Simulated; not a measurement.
The crystal is BaTlBr2Cl (perovskite-derived) (P4/mmm).

```xyz
5
Lattice="6.0901 0.0000 0.0000 0.0000 6.0901 0.0000 0.0000 0.0000 5.7388" Properties=species:S:1:pos:R:3 pbc="T T T"
Tl    0.0000    0.0000    0.0000
Ba    3.0450    3.0450    2.8694
Cl    3.0450    3.0450    0.0000
Br    3.0450    0.0000    2.8694
Br    0.0000    3.0450    2.8694
```

The structure was relaxed with PBEsol-D3(BJ). The runs that relaxed it are not among those shown. Spin-orbit coupling is left out unless a run names it. PAW set soft_2, made with PBE.

Gaps computed with an electronic-structure code without a self-energy: PBEsol 2.99 eV and HSE06 4.09 eV.

What gap should G0W0 on PBEsol give (2×2×2 mesh, 635 empty bands, screening to 120 eV, default PAW files)?

About 4.93 eV: on its mesh the run moves the gap from 2.97 eV by +1.96 eV. Among the scalar-relativistic levels given, HSE06 is nearest (−0.84 eV). Bands and cutoff are finite, so the gap is not at the basis limit. The miss can reach some tenths of an eV and take either sign; the mesh is an error of its own. The 2×2×2 mesh is coarse for this cell (its supercell is 11 Å along the shortest edge). The RPA ε∞ on it, from the PBEsol start, is 3.26 and 3.30; such meshes misread the long-range screening, most where the gap is narrow. Where an edge is built on 6p states of lead, bismuth or thallium, scalar-relativistic gaps usually stand too wide, by a few tenths to over one eV. The many-body steps are scalar-relativistic: spin-orbit coupling is not in them.

Measured cost of this study's runs, whether or not they are used above (BaTlBr2Cl, 5 atoms, cutoff 420 eV), all on 4 threads of Arm Neoverse V1, shared host:

| run | level | k-mesh | empty bands | screening cutoff | frequencies | wall time |
| --- | --- | --- | --- | --- | --- | --- |
| SCF and bands | PBEsol | 4×4×4 | – | – | – | 5 s |
| G0W0 | PBEsol | 2×2×2 | 635 | 120 eV | contour deformation | 98 s |
| SCF and bands | HSE06 | 2×2×4 | – | – | – | 38 s |

[Paths, hosts, dates, memory and timing lines, banners, echoed tables and standing remarks are left out of the program output.]

[Logs are printed without paths, hosts, clocks, repeated set-up lines and the standing remarks that a program may print on its own settings, such as how far it seeks lower states.]

[Runs of the session that timed out or met a known fault of the program may be left out.]

[Cells called generated may have been cut or substituted from an entry of the Crystallography Open Database or the Materials Project.]

[Hosts, paths, dates, database ids (printed as entryN), source tags and the programs' standing remarks are cut or masked in the printed files.]
